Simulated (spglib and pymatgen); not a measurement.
Total pair distribution g(r) of the ideal crystal, all pairs weighted alike, broadened by a Gaussian of σ = 0.08 Å:

(r (Å), g(r)): (2.0, 0.00); (2.1, 0.02); (2.2, 0.31); (2.3, 1.38); (2.4, 1.74); (2.5, 0.94); (2.6, 0.30); (2.7, 0.27); (2.8, 1.24); (2.9, 3.44); (3.0, 3.75); (3.1, 2.48); (3.2, 1.43); (3.3, 0.78); (3.4, 0.52); (3.5, 0.95); (3.6, 1.10); (3.7, 0.49); (3.8, 0.37); (3.9, 0.44); (4.0, 0.69); (4.1, 1.10); (4.2, 0.96); (4.3, 0.65); (4.4, 0.47); (4.5, 0.20); (4.6, 0.19); (4.7, 0.52); (4.8, 1.37); (4.9, 1.63); (5.0, 1.81); (5.1, 1.67); (5.2, 1.31); (5.3, 1.01); (5.4, 1.02); (5.5, 1.39); (5.6, 1.53); (5.7, 0.72); (5.8, 0.47); (5.9, 0.53); (6.0, 0.52)

Task: Which structure gives this pair distribution?
A. Dy(SiAg)2, I4/mmm (No. 139), a = b = 4.1295 Å, c = 10.7158 Å, α = β = γ = 90.00°
B. Dy(SiOs)2, I4/mmm (No. 139), a = b = 4.1697 Å, c = 9.5792 Å, α = β = γ = 90.00°
C. Dy(CoSi)2, I4/mmm (No. 139), a = b = 3.8494 Å, c = 9.6929 Å, α = β = γ = 90.00°
D. Dy2CoSi2, C2/m (No. 12), a = 10.3314 Å, b = 4.1489 Å, c = 10.0090 Å, α = γ = 90.00°, β = 119.29°

Result: D, Dy2CoSi2, C2/m (No. 12), a = 10.3314 Å, b = 4.1489 Å, c = 10.0090 Å, α = γ = 90.00°, β = 119.29°

Other candidates: Dy(SiOs)2, DFT-relaxed, Materials Project mp-12088; Dy(CoSi)2, DFT-relaxed, Materials Project mp-5976; Dy(SiAg)2, DFT-relaxed, Materials Project mp-1206850.

Coordinates from mp-31093 of the Materials Project (computed, not measured). Analysis: spglib and pymatgen, 0.01 Å.
